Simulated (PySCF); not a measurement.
Gas-phase reaction: 2 trisilylamine + NH₃ → 3 SiH₄ + 3 H₂SiNH

Method: PySCF energies plus ideal-gas RRHO corrections (1 bar). † marks an energy on the PBE0/def2-TZVP geometry and frequencies. MP2 freezes the core. All species are closed-shell singlets. B3LYP is the form with VWN-RPA correlation. H₂SiNH: computed as isolated molecules; such fragments, hydroxides, amides, oligomers or adducts are transient or little studied in the gas. MP2 isn't extrapolated to the basis-set limit.

```tsv
level	ΔH°(298 K), kJ
B3LYP/def2-TZVP†	…
BLYP/def2-TZVP†	629
HF/def2-TZVP†	838
M06-2X/def2-TZVP†	…
MP2/def2-TZVPP†	804
ωB97M-V/def2-TZVP†	…
```

Question: Some entries are withheld; supply them.

Answer: 
- B3LYP/def2-TZVP†, ΔH°(298 K), kJ: 715
- M06-2X/def2-TZVP†, ΔH°(298 K), kJ: 843
- ωB97M-V/def2-TZVP†, ΔH°(298 K), kJ: 808
